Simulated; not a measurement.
Consider the energy of the reaction as written. Reaction: 4 S (Fddd) + 2 Cd (hcp) → cell A. Negative: the products are lower in energy.

Cell A: a sheet of composition Cd2S4, 6 atoms, square cell of 5.35 Å (28.7 Å²), symmetry P-42₁m within 0.02 Å, 3.0 Å thick under 16 Å of vacuum, in-plane vectors relaxed; planes from bottom to top: S2 | Cd2 | S2; a model cell; spin state with PBE: run without spin, k-point mesh 6×6×1.
```
CELL_PARAMETERS angstrom
      5.35403     0.00000     0.00000
      0.00000     5.35403     0.00000
      0.00000     0.00000    18.55000
ATOMIC_POSITIONS crystal
  Cd 0.00000 0.00000 0.50000
  Cd 0.50000 0.50000 0.50000
  S  0.13906 0.63906 0.58088
  S  0.86094 0.36094 0.58088
  S  0.36094 0.13906 0.41912
  S  0.63906 0.86094 0.41912
```

Reference: S (Fddd), 32 atoms in the cell, k-point mesh 4×4×4 on the run's own vectors. Conventional cell: a = 10.3211 Å, b = 12.6924 Å, c = 24.3750 Å, α = β = γ = 90.00°.

Reference: Cd (hcp, P6₃/mmc), 2 atoms in the cell, k-point mesh 24×24×10 on the run's own vectors. Conventional cell: a = b = 2.984 Å, c = 5.537 Å, α = β = 90.00°, γ = 120.00°.

Computed with an electronic-structure code (plane waves, PAW), the program's default PAW set, cutoff 500 eV. The structures are at rest with PBE+D3(BJ); other levels are single points on them. Neutral cells; Fermi-Dirac smearing of at most 0.10 eV in the solids, energies taken to zero width. The lattices are those relaxed with PBE+D3(BJ), so at other levels the solids can be strained, which adds to the spread. Larger cells are relaxed from a start prepared with the learned potential CHGNet, on a coarser mesh till forces fall under 0.03 eV/Å, which some starts already meet. A dispersion term (D3(BJ), or D4 for r2SCAN) was computed beside these levels and is taken off wherever the name lacks it. Static lattices, no vibrational contributions. No structure search was made; lower ones may exist. Cell A has symmetry P-42₁m within 0.02 Å and got no random move, so less symmetric positions, which may lie lower, weren't tried.

**Question.** What is the computed value (r2SCAN)?

**Answer.** -1.97 eV, for 4 S (Fddd) + 2 Cd (hcp) → cell A.

**Question.** What do the other levels give, and how wide is the spread?

**Answer.** 
| Functional | value (eV) | less r2SCAN |
|---|---|---|
| r2SCAN+D4 | -1.66 | 0.31 |

The levels shown span 0.31 eV, from r2SCAN (-1.97) to r2SCAN+D4 (-1.66).

The program is an electronic-structure code.
